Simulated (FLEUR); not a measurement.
# Collinear magnetic orders of CrRh3 with FLEUR, part 4 of 4

A self-consistent run ends on one state, which hangs on the start. Several orders of CrRh3 are started in FLEUR and their energies compared.

FLEUR MaX-R8.1; PBE; all-electron FLAPW, Dirac cores, scalar-relativistic bands.

So far, largest spin moment in the muffin-tin sphere (μB): step 2 (start 1: ferro +) 1.97; step 3 (run 2 (antiferro q=(0,0,1/2) +-)) 1.81; step 4 (start 3: antiferro q=(1/2,1/2,1/2) +-) 2.18; step 5 (run 4 (antiferro q=(0,1/2,1/2) +-)) 1.74.

## (9) Spin–orbit coupling, moments along [001]

Level of this step: PBE; all-electron FLAPW, Dirac cores, scalar-relativistic bands with spin-orbit coupling (FLEUR).

Spin–orbit coupling ties the spins to the lattice and lets orbital moments form.

A new self-consistent run of the start ferro +, with the moments along z.

Input file inp.xml:

```
<?xml version="1.0" encoding="UTF-8" standalone="no"?>
<fleurInput fleurInputVersion="0.39">
   <comment>
      CrRh3
   </comment>
   <calculationSetup>
      <cutoffs Kmax="3.6" Gmax="10.8" GmaxXC="10.8" numbands="139"/>
      <scfLoop itmax="90" minDistance="0.00002" maxIterBroyd="15" imix="Anderson" alpha="0.05" precondParam="0.0" spinf="2.0" sdNocoIR="T"/>
      <coreElectrons ctail="T" frcor="F" kcrel="0" coretail_lmax="0"/>
      <xcFunctional name="pbe" relativisticCorrections="F"/>
      <magnetism jspins="2"/>
      <soc l_soc="T" theta="0.0" phi="0.0" spav="F"/>
      <expertModes spex="0" secvar="F"/>
      <geometryOptimization l_f="F" forcealpha="1.0" forcemix="BFGS" epsdisp="0.00001" epsforce="0.00001"/>
      <ldaU l_linMix="F" mixParam="0.05" spinf="1.0"/>
   </calculationSetup>
   <cell>
      <bzIntegration valenceElectrons="59.0" mode="hist" fermiSmearingEnergy="0.00183747">
         <kPointListSelection listName="default-1"/>
         <xi:include xmlns:xi="http://www.w3.org/2001/XInclude" href="kpts.xml"> </xi:include>
      </bzIntegration>
      <xi:include xmlns:xi="http://www.w3.org/2001/XInclude" href="sym.xml"> </xi:include>
      <bulkLattice scale="1.0">
         <bravaisMatrix>
            <row-1>    7.1631071504005668     0.0000000000000000     0.0000000000000000</row-1>
            <row-2>    0.0000000000000000     7.1631071504005668     0.0000000000000000</row-2>
            <row-3>    0.0000000000000000     0.0000000000000000     7.1631071504005668</row-3>
         </bravaisMatrix>
      </bulkLattice>
   </cell>
   <atomSpecies>
      <species name="Chromium (2.500" element="Cr" atomicNumber="24">
         <mtSphere radius="2.47" gridPoints="817" logIncrement="0.015"/>
         <atomicCutoffs lmax="10" lnonsphr="8"/>
         <electronConfig flipSpins="F">
            <coreConfig>(1s1/2) (2s1/2) (2p1/2) (2p3/2)</coreConfig>
            <valenceConfig>(3s1/2) (3p1/2) (3p3/2) (4s1/2) (3d3/2) (3d5/2)</valenceConfig>
            <stateOccupation state="(4s1/2)" spinUp="0.5" spinDown="0.5"/>
            <stateOccupation state="(3d3/2)" spinUp="1.0" spinDown="1.0"/>
            <stateOccupation state="(3d5/2)" spinUp="2.75" spinDown="0.25"/>
         </electronConfig>
         <energyParameters s="4" p="4" d="3" f="4"/>
         <lo type="SCLO" l="0" n="3" eDeriv="0"/>
         <lo type="SCLO" l="1" n="3" eDeriv="0"/>
      </species>
      <species name="Rhodium (Rh)" element="Rh" atomicNumber="45">
         <mtSphere radius="2.47" gridPoints="817" logIncrement="0.016"/>
         <atomicCutoffs lmax="10" lnonsphr="8"/>
         <electronConfig flipSpins="F">
            <coreConfig>(1s1/2) (2s1/2) (2p1/2) (2p3/2) (3s1/2) (3p1/2) (3p3/2) (4s1/2) (3d3/2) (3d5/2)</coreConfig>
            <valenceConfig>(4p1/2) (4p3/2) (5s1/2) (4d3/2) (4d5/2)</valenceConfig>
            <stateOccupation state="(5s1/2)" spinUp="0.500000" spinDown="0.500000"/>
            <stateOccupation state="(4d3/2)" spinUp="1.600000" spinDown="1.600000"/>
            <stateOccupation state="(4d5/2)" spinUp="2.400000" spinDown="2.400000"/>
         </electronConfig>
         <energyParameters s="5" p="5" d="4" f="4"/>
         <lo type="SCLO" l="1" n="4" eDeriv="0"/>
      </species>
   </atomSpecies>
   <atomGroups>
      <atomGroup species="Chromium (2.500">
         <relPos label="                   1">.0000000000 .0000000000 .0000000000</relPos>
         <force calculate="T" relaxXYZ="TTT"/>
      </atomGroup>
      <atomGroup species="Rhodium (Rh)">
         <relPos label="                   2">.0000000000 1.000/2.000 1.000/2.000</relPos>
         <relPos label="                   4">1.000/2.000 .0000000000 1.000/2.000</relPos>
         <force calculate="T" relaxXYZ="TTT"/>
      </atomGroup>
      <atomGroup species="Rhodium (Rh)">
         <relPos label="                   3">1.000/2.000 1.000/2.000 .0000000000</relPos>
         <force calculate="T" relaxXYZ="TTT"/>
      </atomGroup>
   </atomGroups>
   <output dos="F" band="F" slice="F">
      <bandDOS minEnergy="-.5*Htr" maxEnergy="0.5*Htr" sigma="0.015" storeEVData="T"/>
      <plotting iplot="0" polar="F">
         <plot TwoD="T" vec1="  1.0  0.0  0.0" vec2="  0.0  1.0  0.0" vec3="  0.0  0.0  1.0" zero="  0.0  0.0  0.0" file="plot"/>
      </plotting>
      <moessbauerParams electricFieldGradient="F" isomerShift="F" coreHyperfine="F" valenceHyperfine="F"/>
   </output>
</fleurInput>
```

Input file crystal.txt:

```
CrRh3
&input film=F cartesian=F /
3.79055306330  0.00000000000  0.00000000000
0.00000000000  3.79055306330  0.00000000000
0.00000000000  0.00000000000  3.79055306330
1.8897261246
1.0 1.0 1.0

4
24 0.00000000000  0.00000000000  0.00000000000 : 2.500
45 0.00000000000  0.50000000000  0.50000000000
45 0.50000000000  0.50000000000  0.00000000000
45 0.50000000000  0.00000000000  0.50000000000

&soc 0.0000000 0.0000000 /
&kpt div1=8 div2=8 div3=8 gamma=T /
```

The run is started by

```console
> OMP_NUM_THREADS=1 inpgen -f crystal.txt > inpgen.log  # inp.xml is then edited as shown
> OMP_NUM_THREADS=1 mpirun -n 4 fleur_MPI > fleur.log
```

Output:

```text
[banner, memory and clock lines left out]
Welcome to FLEUR        (www.flapw.de)
      MaX-Release 8.1          (www.max-centre.eu)

 ========== k-point set info ==========
 Selected k-point list: default-1
 k-point list type: mesh
 0 x 0 x 0
 Number of k points: 92

 [... set-up left out ...]
 Iteration:     1   Distance:      38.25376754 me/bohr^3
 Iteration:     2   Distance:      20.25024146 me/bohr^3
 Iteration:     3   Distance:      16.27705059 me/bohr^3
 Iteration:     4   Distance:       6.16455533 me/bohr^3
 Iteration:     5   Distance:       5.72147839 me/bohr^3
 Iteration:     6   Distance:       2.06196659 me/bohr^3
 Iteration:     7   Distance:       1.89976361 me/bohr^3
 Iteration:     8   Distance:       0.76270716 me/bohr^3
 Iteration:     9   Distance:       0.40695168 me/bohr^3
 Iteration:    10   Distance:       0.28140226 me/bohr^3
 Iteration:    11   Distance:       0.17093900 me/bohr^3
 Iteration:    12   Distance:       0.10713586 me/bohr^3
 Iteration:    13   Distance:       0.05926988 me/bohr^3
 Iteration:    14   Distance:       0.05675951 me/bohr^3
[... lines left out ...]
 Iteration:    22   Distance:       0.00123606 me/bohr^3
 Iteration:    23   Distance:       0.00042919 me/bohr^3
 Iteration:    24   Distance:       0.00025008 me/bohr^3
 Iteration:    25   Distance:       0.00014782 me/bohr^3
 Iteration:    26   Distance:       0.00004107 me/bohr^3
 Iteration:    27   Distance:       0.00006125 me/bohr^3
 Iteration:    28   Distance:       0.00001960 me/bohr^3

 ********************************************************************
 Run finished successfully
 Stop message:
   all done
 ********************************************************************

--- out.xml (last complete iteration) ---
<iteration numberForCurrentRun="   28" overallNumber="   28">
         [... left out ...]
         <bandgap value="0.0000000000" units="eV"/>
         <sumValenceSingleParticleEnergies value="-23.0840412642" units="Htr"/>
         <FermiEnergy value="0.4407498752" units="Htr"/>
         [... left out ...]
         <magneticMomentsInMTSpheres units="muBohr">
            <globalMagMoment atomType="1" vec="0.00000   0.00000   1.97206"/>
            <globalMagMoment atomType="2" vec="0.00000   0.00000  -0.22854"/>
            <globalMagMoment atomType="3" vec="0.00000   0.00000  -0.22855"/>
         </magneticMomentsInMTSpheres>
         <orbitalMomentsInMTSpheres units="muBohr">
            <globalMagMoment atomType="1" vec="0.00000   0.00000  -0.00402"/>
            <globalMagMoment atomType="2" vec="0.00000   0.00000  -0.02097"/>
            <globalMagMoment atomType="3" vec="0.00000   0.00000  -0.02418"/>
         </orbitalMomentsInMTSpheres>
         [... left out ...]
         <totalEnergy value="   -15406.7278502129" units="Htr">
            <sumOfEigenvalues value="    -9165.3193012365">
               <coreElectrons value="-9142.2352599723"/>
               <valenceElectrons value="-23.0840412642"/>
            </sumOfEigenvalues>
         [... left out ...]
            <freeEnergy value="-15406.7289909574"/>
            <extrapolationTo0K value="-15406.7284205852"/>
         </totalEnergy>
         <densityConvergence units="me/bohr^3">
            <chargeDensity spin="1" distance="0.0000162191"/>
            <chargeDensity spin="2" distance="0.0000080601"/>
            <overallChargeDensity distance="0.0000196005"/>
            <spinDensity distance="0.0000164886"/>
         </densityConvergence>
      </iteration>
```

Elapsed: 4.7 min, on 4 MPI ranks of Intel Xeon 6975P-C (Granite Rapids), shared host; peak memory 0.66 GiB.

Spin moment in the muffin-tin sphere by atom:

```tsv
atom	spin moment in the muffin-tin sphere (μB)
Cr1	1.97
Rh2	-0.23
Rh3	-0.23
Rh4	-0.23
```

Read from the output:

| Item | Value |
| --- | --- |
| free energy | -419238.4534 eV |
| program's band gap on this mesh (in a metal only a level spacing) | 0 eV |
| magnetization | 1.329 μB |
| final state | ferromagnetic, with opposed induced moments |
| orbital moment along the spin | 0 μB |

Orbital moment in the sphere, along the spin axis by atom:

```tsv
atom	orbital moment in the sphere, along the spin axis (μB)
Cr1	-0.0040
Rh2	-0.0210
Rh3	-0.0242
Rh4	-0.0210
```

## (10) Outcome

| Property | Result |
| --- | --- |
| lowest state found | ferromagnetic (typed ferro +) |
| largest site spin moment | 1.97 μB |
| next finished state | antiferromagnetic, 4.79 meV a seeded atom higher |
| energy gained by spin polarisation | 212 meV a seeded atom |
| orbital moment on the atom of largest spin, along its spin (spin–orbit run) | -0.00402 μB |

In words: The lowest state found is ferromagnetic, reached from the start ferro +, with moments up to 1.97 μB. The next finished state costs 4.8 meV a seeded atom. On the atom of largest spin the orbital moment is almost quenched; the largest on any atom is -0.024 μB. Only 5 starts were tried; other patterns of signs, canted and longer-period orders were not.

[Logs and program files are shortened in this print: banners, set-up blocks, solver, clock and traceback lines can be left out without a mark of their own.]

[Logs are printed without paths, hosts, clocks, repeated set-up lines and the standing remarks that a program may print on its own settings, such as how far it seeks lower states.]

[Hosts, paths, dates, database ids (printed as entryN), source tags and the programs' standing remarks are cut or masked in the printed files.]

[Where a cell is said to come from a database of computed structures, the database is the Materials Project.]
